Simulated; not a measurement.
# Y2NF2 monolayer: from the cell to its phonons, part 2 of 2

How does Y2NF2 monolayer vibrate, and is this structure a minimum?

DFT PBE, scalar-relativistic, plane waves, PAW; PAW set soft_1.

So far. Step 4 (Relaxing to small forces for the phonons): The largest force component left is 0.33 meV/Å, within the tolerances set.

### 5. Linear response at the zone centre

The zone centre comes first: it holds the modes that light can see, as far as symmetry allows. No field response is asked, since the mesh shows no gap.

File input.yaml:

```yaml
crystal:
  lattice:
    - [3.463795817, 0.0, 0.0]
    - [-1.7318979085, 2.999735171, 0.0]
    - [0.0, 0.0, 33.2]
  atoms:
    - { symbol: "N", position: [0.0, 0.0, 0.3012048193] }
    - { symbol: "Y", position: [0.3333333333, 0.6666666667, 0.3412913155] }
    - { symbol: "Y", position: [0.6666666667, 0.3333333333, 0.2611183231] }
    - { symbol: F, position: [0.6666666667, 0.3333333333, 0.3789463523] }
    - { symbol: F, position: [0.3333333333, 0.6666666667, 0.2234632863] }
  periodic: [true, true, false]
kpoints:
  mp_grid: { grid: [12, 12, 1] }
hamiltonian:
  xc: pbe
  pseudopotentials: { kind: paw, paw: { folder: soft_1 } }
scf:
  occupations: { method: methfessel_paxton, width: 0.2 }
output:
  eigenvalues: true
phonons:
  method: dfpt
```

Run with:

```sh
$ dft run input.yaml --threads 8 --pin off --max-ram 16384MiB --backend cpu --events-out ev --progress --plain --runs-dir out
```

Numbers of over 12 decimals in the logs are rounded to 6 here.

Log:

```text
Warning: crystal.symmetry: narrowed to the stabiliser of the run's FFT grids — unitary ops 12 → 6. A phonons.method: dfpt run fills in the rows of the dynamical matrix that it does not solve by its symmetry operations, which is exact only for operations that map its FFT grids onto themselves: filled in by any other, the frequencies could depend on the order in which like atoms are typed, or, by more than the grids' own error, on where the crystal sits among the grids' points. Excluded: 6 operations. The run can therefore solve more perturbations, solve them on more k-points, or both, and cost more. [rest of the remark cut]
[...]
Crystal: 5 atoms, lattice volume = 344.964 Å³
Basis set: ecut = 420 eV, 6729 PW (Γ), exchange–correlation on 48×48×450 points (8 copies of the dense FFT grid, shifted against one another)
Bands: 26, of which v1, the nominal top of the filled ones, is band 21 counted from 1 (20 counted from 0)
Symmetry: 12 space group operations
k-points: 43 of 144 (irreducible under 2 space group operations, time reversal used)
[...]
SCF iter   1: F=—  HF=-9711.264007 eV  |F-HF|=—  |Δ(HF+E_count)|=         —  Δρ=5.84e-2  dr2=1.77e1  ethr=3.10e-3  ⟨swp⟩=10.4  Hψ=7682  notcnv=0
[...]
SCF iter  13: F=-9706.591480 eV  HF=-9706.591480 eV  |F-HF|=4.37e-11  |Δ(HF+E_count)|=  1.87e-10  S|Δr|=    0.00e0  Δρ=4.92e-8  dr2=5.61e-12  ethr=1.00e-12  ⟨swp⟩=25.8  Hψ=12168  notcnv=0
SCF 1 converged in 13 iterations: F = -9706.591480 eV  dr2 = 5.61e-12
[...]
DFPT response loops at Γ: preconditioner auto → none (partly filled bands, converged f_vac=0.768); β = 0.50; Broyden in place of MSR1
SCF converged after 13 iterations
[...]
Free energy (F): -9706.591480 eV
[...]
Internal energy: -9706.592079 eV  (E = F + TS)
E sigma→0 (E₀):  -9706.591630 eV
Entropy (-TS):   0.000599 eV (0.120 meV/atom)
Fermi energy:    -3.161177 eV
[...]
--- Band table (eV; the first three rows and the last of 43) ---
  k-point 0: bands = [... 17 lower, -7.6275, -6.7277, -6.7277, -2.0711, -1.7787 (-1.7787°), -1.7787 (-1.7787°), -1.7187 (-1.7187°), -1.3975, ... 1 higher]
  k-point 1: bands = [... 17 lower, -7.5661, -6.8624, -6.7425, -2.1095, -1.8703 (-1.8703°), -1.6877 (-1.6877°), -1.6451 (-1.6451°), -1.2544, ... 1 higher]
  k-point 2: bands = [... 17 lower, -7.4316, -7.1442, -6.7731, -2.6875, -1.6658, -1.3079 (-1.3079°), -1.2597 (-1.2597°), -1.0132, ... 1 higher]
  k-point 42: bands = [... 17 lower, -7.5545, -7.2423, -7.0595, -2.3950, -2.3291, -0.3135, -0.0226, 0.3608, ... 1 higher]
  ° read free of the cell's end (the report's vacuum.weakly_bound_levels)
--- Phonons (Γ-DFPT): 10 representative perturbations + reference, on 43 of 144 k-points (Σ response iterations 51) ---
  ASR residual: 7.752e-5 → 0.000e0 eV/Å²; symmetrization residual: 9.614e-6 eV/Å²
  The last average, over the group as it would stand without the narrowing to the FFT grids, took up to 9.134e-7 eV/Å² of the zone centre's force constants
  ASR residual per site (eV/Å²): 2.15e-5 1.48e-5 1.66e-5 7.75e-5 7.31e-5
  Γ frequencies (cm⁻¹): 0.00 0.00 0.00 124.69 124.69 202.65 235.30 235.30 242.19 242.19 357.87 383.87 438.67 438.67 450.01
  non-analytic LO–TO correction: not included (Born effective charges unavailable; polar crystals: no LO–TO splitting at Γ)
```

It took 70 s on 8 threads of Arm Neoverse V2, shared host; peak memory 1.8 GiB.

In the SCF lines HF is the Harris–Foulkes energy and dr2 the Hartree energy of the density residual, in eV; the loop may stop once dr2 is under the threshold and the program's other checks hold. Hψ counts applications of the Hamiltonian.

This step gave:

```
sum-rule residual before enforcement                    : 7.75e-5 eV/Å²
point group                                             : -3m
highest optical mode at the zone centre (no LO-TO term) : 450.0 cm⁻¹
lowest optical zone-centre mode                         : 124.7 cm⁻¹
```

Patterns of degenerate modes are one choice out of their space. The modes at Γ (shares of kinetic energy by element, %):

```tsv
mode	frequency (cm⁻¹)	symmetry	N %	Y %	F %
1	0.0	acoustic	6	77	17
2	0.0	acoustic	6	77	17
3	0.0	acoustic	6	77	17
4	124.7	Eg	0	80	20
5	124.7	Eg	0	80	20
6	202.7	A1g	0	67	33
7	235.3	Eg	0	20	80
8	235.3	Eg	0	20	80
9	242.2	Eu	0	16	83
10	242.2	Eu	0	16	83
11	357.9	A2u	16	8	76
12	383.9	A1g	0	33	67
13	438.7	Eu	94	6	0
14	438.7	Eu	94	6	0
15	450.0	A2u	78	14	8
```

Displacements in mode 4 (124.7 cm⁻¹), the largest set to 1:
```
N1   0.00  0.00  0.00
Y2  -0.05 -0.92  0.00
Y3   0.05  0.92  0.00
F4  -0.05 -1.00  0.00
F5   0.05  1.00  0.00
```

Displacements in mode 7 (235.3 cm⁻¹), the largest set to 1:
```
N1   0.00  0.00  0.00
Y2  -0.09  0.23  0.00
Y3   0.09 -0.23  0.00
F4   0.41 -1.00  0.00
F5  -0.41  1.00  0.00
```

Before it was imposed, the acoustic sum rule was missed by 7.8e-5 eV/Å². Small misses are needed for a sound result but don't prove that mesh and cutoff are converged. The lowest optical mode is real, 125 cm⁻¹.

### 6. Phonons on a q mesh

Stability and thermal properties need the whole zone. Linear response on a 6×6×1 q mesh gives force constants as far as a supercell of that size would.

Changes to input.yaml since step 5:

```diff
@@ -23 +23,10 @@
   method: dfpt
+  qmesh: [6, 6, 1]
+  temperatures: { t_max: 1000, t_step: 50 }
+  qpath:
+    path:
+      - [0.0, 0.0, 0.0]
+      - [0.5, 0.0, 0.0]
+      - [0.33333333, 0.33333333, 0.0]
+      - [0.0, 0.0, 0.0]
+    npoints: 10
```

Log:

```text
[...]
Crystal: 5 atoms, lattice volume = 344.964 Å³
Basis set: ecut = 420 eV, 6729 PW (Γ), exchange–correlation on 48×48×450 points (8 copies of the dense FFT grid, shifted against one another)
Bands: 26, of which v1, the nominal top of the filled ones, is band 21 counted from 1 (20 counted from 0)
Symmetry: 12 space group operations
k-points: 19 of 144 (irreducible under 6 space group operations, time reversal used)
[...]
SCF iter   1: F=—  HF=-9711.263756 eV  |F-HF|=—  |Δ(HF+E_count)|=         —  Δρ=5.84e-2  dr2=1.77e1  ethr=3.10e-3  ⟨swp⟩=10.3  Hψ=3372  notcnv=0
[...]
SCF iter  13: F=-9706.591480 eV  HF=-9706.591480 eV  |F-HF|=1.00e-10  |Δ(HF+E_count)|=  1.69e-10  S|Δr|=    0.00e0  Δρ=6.10e-8  dr2=8.92e-12  ethr=1.00e-12  ⟨swp⟩=26.0  Hψ=5407  notcnv=0
SCF 1 converged in 13 iterations: F = -9706.591480 eV  dr2 = 8.92e-12
[...]
phonons: the bands overlap, so this run is a metal and interpolates without the dipole-dipole term. If the crystal is really an insulator or semiconductor, its LO-TO splitting is missing
NSCF: frozen V_eff on 19 k-points
[...]
DFPT response loops at q = (0, 0, 0) (fractional): preconditioner auto → none (partly filled bands, converged f_vac=0.768); β = 0.50; Broyden in place of MSR1
[...]
SCF converged after 13 iterations
[...]
Free energy (F): -9706.591480 eV
[...]
Internal energy: -9706.592079 eV  (E = F + TS)
E sigma→0 (E₀):  -9706.591630 eV
Entropy (-TS):   0.000599 eV (0.120 meV/atom)
Fermi energy:    -3.161177 eV
[...]
--- Band table (eV; the first three rows and the last of 19) ---
  k-point 0: bands = [... 17 lower, -7.6275, -6.7277, -6.7277, -2.0711, -1.7787 (-1.7787°), -1.7787 (-1.7787°), -1.7187 (-1.7187°), -1.3975, ... 1 higher]
  k-point 1: bands = [... 17 lower, -7.5661, -6.8624, -6.7425, -2.1095, -1.8703 (-1.8703°), -1.6877 (-1.6876°), -1.6451 (-1.6451°), -1.2544, ... 1 higher]
  k-point 2: bands = [... 17 lower, -7.4316, -7.1442, -6.7731, -2.6875, -1.6658, -1.3079 (-1.3079°), -1.2597 (-1.2597°), -1.0132, ... 1 higher]
  k-point 18: bands = [... 17 lower, -7.4668, -7.4668, -7.0406, -1.8629, -1.4385, -1.4385, -0.2953, 0.7707, ... 1 higher]
  ° read free of the cell's end (the report's vacuum.weakly_bound_levels)
--- Phonons (Γ-DFPT): 10 representative perturbations + reference (Σ response iterations 46) ---
  ASR residual: 9.631e-5 → 0.000e0 eV/Å²; symmetrization residual: 4.380e-6 eV/Å²
[...]
ASR residual per site (eV/Å²): 9.63e-5 1.52e-5 1.56e-5 8.71e-5 8.71e-5
[...]
--- Phonons (arbitrary-q DFPT): 7 irreducible q on the 6×6×1 mesh ---
  q = [0.0000, 0.0000, 0.0000] (star 1, of the zone-centre solve; hermiticity 4.63e-7, symmetrization 1.22e-13, taken by the last average 4.82e-8): -0.00 0.00 0.00 124.69 124.69 202.65 235.30 235.30 242.19 242.19 357.87 383.87 438.67 438.67 450.01
  q = [0.0000, 0.1667, 0.0000] (star 6, 15 solved perturbations on 78 of 144 k-point pairs; hermiticity 4.65e-7, symmetrization 1.15e-10, taken by the last average 1.13e-7): 40.66 68.29 105.09 133.35 149.32 196.11 231.88 236.27 238.83 240.41 334.74 336.52 423.93 433.49 437.73
[...]
q = [0.1667, 0.1667, 0.0000] (star 6, 10 solved perturbations in 1110 linear systems a pass and spin channel, the states on 144 of 144 k-point pairs; hermiticity 3.51e-7, symmetrization 1.57e-10, taken by the last average 2.80e-7): 89.65 112.18 135.91 153.32 173.29 188.76 227.37 237.95 238.24 243.84 312.73 320.20 405.21 423.58 430.50
[...]
sum rule: each row above includes the acoustic sum rule's correction from the zone centre's row sums; it moved no ω² by more than (1.37 cm⁻¹)²
  mesh force constants: q→R imaginary residual 9.13e-19; ASR residual 9.631e-5 → 0.000e0 eV/Å²; symmetrization residual 1.243e-14 eV/Å²
  interpolated dispersion: 31 rows × 15 modes
  density of states and harmonic sums: on the 24×24×1 q-mesh, interpolated from the force constants of a 6×6×1 supercell (no non-analytic term)
  largest difference from the sums on the solved wave vectors: F 2.65e-2 eV, S 3.32e-5 and C_V 6.73e-6 eV/K
  zero-point energy: 0.232194 eV/cell   skipped modes (ω ≤ 0): 3   left out of the sums: 3.47e-4 of the cell's modes: C_V's classical limit lies that fraction below 3 k_B per atom; for a crystal, a wire or a layer, F and S can be off by more, and a phonons.interpolated_qmesh denser along its periods is the remedy for the sampling
```

Elapsed: 14 min, on 8 threads; peak memory 3.2 GiB.

Numbers from this step:

| Quantity | Value |
| --- | --- |
| sum-rule residual before enforcement | 9.63e-5 eV/Å² |
| lowest frequency on the path | 0 cm⁻¹ |
| highest frequency on the path or at a solved wavevector | 450.0 cm⁻¹ |
| mean frequency | 249.7 cm⁻¹ |
| lowest mode on the q mesh (acoustic modes at Γ apart) | 40.66 cm⁻¹ |
| zero-point energy per atom | 46.44 meV |
| heat capacity at 300 K | 21.84 J/(mol atoms K) |
| vibrational entropy at 300 K | 24.76 J/(mol atoms K) |
| edges of the widest gap between branches, on path and mesh | 247.8, 296.4 cm⁻¹ |

Frequencies (cm⁻¹) solved at each irreducible wavevector; negative means imaginary. Frequencies by wavevector, by row:

```tsv
q in reciprocal lattice units	star	mode 1	mode 2	mode 3	mode 4	mode 13	mode 14	mode 15
0 0 0	1	0	0	0	124.7	438.7	438.7	450
0 0.1667 0	6	40.7	68.3	105.1	133.3	423.9	433.5	437.7
0 0.3333 0	6	107.3	121.3	138.4	151	397.6	421	430.8
0 -0.5 0	3	144.8	149.3	160.1	161.1	415.4	429.5	440.3
0.1667 0.1667 0	6	89.7	112.2	135.9	153.3	405.2	423.6	430.5
0.1667 0.3333 0	12	139.6	145.6	159.6	171.7	412.4	419.4	430.7
0.3333 0.3333 0	2	161.8	161.8	178.6	179.2	417.8	430.4	430.4
```

Interpolated from a 6×6×1 q mesh. Phonon branches along the path, in cm⁻¹:

```tsv
point	branch 1	branch 2	branch 3	branch 4	branch 12	branch 13	branch 14	branch 15
Γ	0	0	0	125	384	439	439	450
halfway	74	98	131	142	324	403	427	434
M	145	149	160	161	308	415	430	440
halfway	152	152	164	168	303	416	417	440
K	162	162	179	179	297	418	430	430
halfway	90	112	136	153	320	405	424	430
Γ	0	0	0	125	384	439	439	450
```

Tetrahedra on a 24×24×1 mesh, mean over bins of 5 cm-1. Interpolated from a 6×6×1 q mesh. Table of phonon density of states by wavenumber; read off at these points:

```tsv
wavenumber (cm⁻¹)	phonon density of states (1/cm⁻¹/cell)
2	0.00158
12	0.00291
28	0.00428
38	0.00527
52	0.00667
62	0.00773
78	0.00964
88	0.0111
98	0.0132
112	0.0177
122	0.0240
138	0.0678
148	0.0712
162	0.0904
172	0.0453
182	0.108
198	0.0372
208	0.0182
222	0.00596
232	0.0622
238	0.400
248	0.116
258	0
272	0
282	0
292	0
308	0.0769
318	0.0410
332	0.0122
342	0.00792
358	0.00365
368	0.00177
378	0.00151
392	0
402	0.0268
418	0.0987
428	0.0977
442	0.012
452	7.0e-5
```

The partial phonon density of states has structure finer than the step of the table below, so its rows give means over 20 cm⁻¹, whole bins alone (the curve runs from -10 to 474 cm⁻¹). Peaks (cm⁻¹: height): F 239.4: 0.238, 303.2: 0.0530; N 430.9: 0.0902; Y 163.3: 0.0628, 181.6: 0.0761, 239.4: 0.0396, 306.3: 0.0175.

Phonopy on the run's constants, 19x19x1 mesh, Gaussian sigma 3.5 cm-1. Interpolated from a 6×6×1 q mesh. Partial phonon density of states against wavenumber; means over each step; values in 1/cm⁻¹/cell:

```tsv
wavenumber (cm⁻¹)	F	N	Y
0	2.1e-4	7.8e-5	9.6e-4
20	5.8e-4	2.1e-4	0.00260
40	9.5e-4	3.4e-4	0.00439
60	0.00123	4.3e-4	0.00600
80	0.00147	4.9e-4	0.00763
100	0.00200	5.9e-4	0.0114
120	0.00371	6.1e-4	0.0228
140	0.00914	5.2e-4	0.0563
160	0.0103	5.4e-4	0.0545
180	0.0102	9.8e-4	0.0547
200	0.00948	1.4e-4	0.0229
220	0.0159	7.0e-5	0.00316
240	0.151	3.1e-4	0.0241
260	0.00611	2.9e-5	7.1e-4
280	2.6e-4	1.0e-6	7.3e-5
300	0.0366	5.1e-4	0.0114
320	0.0278	0.00112	0.00843
340	0.00724	6.5e-4	0.00163
360	0.00239	2.5e-4	6.6e-4
380	6.9e-4	9.5e-5	3.2e-4
400	5.6e-4	0.0190	8.1e-4
420	8.7e-4	0.0790	0.00215
440	0.00101	0.0437	0.00238
460	2.9e-5	3.8e-4	6.1e-5
```

Harmonic thermodynamic functions per atom, from the density of states. Interpolated from a 6×6×1 q mesh. Thermodynamic functions, by row:

```tsv
T (K)	F_vib (meV/atom)	S (J/mol-atom/K)	C_V (J/mol-atom/K)
0	46.44	0	0
100	44.36	6.03	10.72
200	32.58	16.45	18.89
300	11.04	24.76	21.84
400	-18.1	31.23	23.09
500	-53.27	36.46	23.73
600	-93.39	40.82	24.08
700	-137.7	44.55	24.3
800	-185.6	47.81	24.45
900	-236.7	50.7	24.55
1000	-290.6	53.29	24.62
```

Symmetry leaves 7 wavevectors to solve. The lowest mode among them, the acoustic zeros apart, lies at q = (0, 0.167, 0) and is real, 40.7 cm⁻¹.

### 7. Another isotope

An isotope changes the mass and not the force constants, so no new electronic calculation is needed; the shifts show which modes move this element.

The same force constants with the mass of N changed from 14.007 to 15.000 u (phonopy, no LO-TO term). Both lists are sorted by frequency; levels can cross, so a row need not hold one and the same mode. Modes under 3 cm⁻¹ are left out. Isotope shifts, by row, the first 40 of 57 rows:

```tsv
q	rank	natural mass (cm⁻¹)	changed mass (cm⁻¹)
0 0 0	4	124.7	124.7
0 0 0	5	124.7	124.7
0 0 0	6	202.7	202.7
0 0 0	7	235.3	235.3
0 0 0	8	235.3	235.3
0 0 0	9	242.2	242.2
0 0 0	10	242.2	242.2
0 0 0	11	357.9	355.6
0 0 0	12	383.9	383.9
0 0 0	13	438.7	424.9
0 0 0	14	438.7	424.9
0 0 0	15	450	438.5
0 0.1667 0	1	40.67	40.58
0 0.1667 0	2	68.3	68.17
0 0.1667 0	3	105.1	105
0 0.1667 0	4	133.3	133.3
0 0.1667 0	5	149.3	149.3
0 0.1667 0	6	196.1	196.1
0 0.1667 0	7	231.9	231.9
0 0.1667 0	8	236.3	236.3
0 0.1667 0	9	238.8	238.8
0 0.1667 0	10	240.4	240.4
0 0.1667 0	11	334.7	333.9
0 0.1667 0	12	336.5	335.8
0 0.1667 0	13	423.9	411.2
0 0.1667 0	14	433.5	419.7
0 0.1667 0	15	437.7	425
0 0.3333 0	1	107.3	107.2
0 0.3333 0	2	121.3	121.3
0 0.3333 0	3	138.4	138.4
0 0.3333 0	4	151	150.9
0 0.3333 0	5	182.3	182.3
0 0.3333 0	6	184.7	184.5
0 0.3333 0	7	228.4	228.4
0 0.3333 0	8	235.3	235.3
0 0.3333 0	9	238.4	238.4
0 0.3333 0	10	246.3	246.3
0 0.3333 0	11	308.7	308.2
0 0.3333 0	12	318	317.9
0 0.3333 0	13	397.6	385.4
```

A mode of this element alone would shift by -3.37 %. The highest zone-centre frequency without the field goes from 450.0 to 438.5 cm⁻¹ (-2.6 %). The product of the frequency ratios over all optical modes at Γ is 0.908; the product rule, (m/m′)^(3k/2) (M′/M)^(3/2) with k = 1 such atoms and M the mass of the cell, gives 0.908.

### 8. What came out

```yaml
space_group_after_relaxation_within_0p01_a: P-3m1
area_per_atom: 2.08 Å²
electronic_character: no gap on this mesh
highest_optical_mode_at_the_zone_centre_no_lo_to_term: 450 cm⁻¹
lowest_optical_zone_centre_mode: 125 cm⁻¹
lowest_mode_on_the_q_mesh_acoustic_modes_at_gamma_apart: 40.7 cm⁻¹
highest_frequency_on_the_path_or_at_a_solved_wavevector: 450 cm⁻¹
zero_point_energy_per_atom: 46.4 meV
heat_capacity_at_300_k: 21.8 J/(mol atoms K)
vibrational_entropy_at_300_k: 24.8 J/(mol atoms K)
imaginary_modes_on_the_6x6x1_q_mesh: none
```

In words: The structure is a minimum as far as tested: no mode is imaginary at the 7 irreducible wavevectors of the 6×6×1 mesh, and the softest away from the acoustic zeros lies at 41 cm⁻¹. The optical modes at Γ span 125 to 450 cm⁻¹. The highest mode in this list at Γ, 450.0 cm⁻¹, is mostly motion of N (78 % of the kinetic energy). On the path and the mesh, the widest gap between branches runs from 248 to 296 cm⁻¹. With no gap, or one that is small against the smearing, the frequencies hang on the k mesh and the smearing, most of all near Kohn anomalies. The phonon runs are without spin polarisation, although the cell has an odd electron count. In a sheet or slab the interpolated bending branch near Γ is rough, since the rotational sum rule isn't imposed. The starting cell was built on a prototype and not taken from a measurement. These are harmonic frequencies at zero temperature: anharmonic shifts, linewidths and thermal expansion are left out.

[Logs are printed without paths, hosts, clocks, repeated set-up lines and the standing remarks that a program may print on its own settings, such as how far it seeks lower states.]

[Hosts, paths, dates, database ids (printed as entryN), source tags and the programs' standing remarks are cut or masked in the printed files.]
